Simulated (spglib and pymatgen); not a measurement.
ZnIn2SnAs4: one structure

This cell was written in a non-standard basis with a shifted origin.

```
CELL_PARAMETERS angstrom
     -2.24535     4.50282     3.41873
     -1.73559    -2.01692     6.92863
      4.26973     6.06668     0.22588
ATOMIC_POSITIONS crystal
  As 0.51000 0.58002 0.06537
  As 0.51000 0.10174 0.58709
  As 0.98828 0.33982 0.34901
  As 0.03172 0.81810 0.82729
  In 0.01000 0.20992 0.95719
  In 0.01000 0.70992 0.45719
  Sn 0.51000 0.95992 0.20719
  Zn 0.51000 0.45992 0.70719
```

Q: What is the symmetry of this crystal? Give space group, standard cell and sites.

A: Tetragonal, point group -42m, Pearson symbol tI16; the primitive cell holds 8 atoms. Sites, in one of the equivalent choices of origin:

Space group I-42m (No. 121); a = 6.0831 Å, b = 6.0831 Å, c = 12.0969 Å, α = 90.00°, β = 90.00°, γ = 90.00°

```tsv
atom	site	symmetry	x	y	z
Zn	2a	-42m	0.0000	0.0000	0.0000
In	4d	-4..	0.0000	0.5000	0.2500
Sn	2b	-42m	0.0000	0.0000	0.5000
As	8i	..m	0.2609	0.2609	0.3810
```

Structure: Materials Project mp-1215411, relaxed with DFT. Analysis: spglib and pymatgen, 0.01 Å.
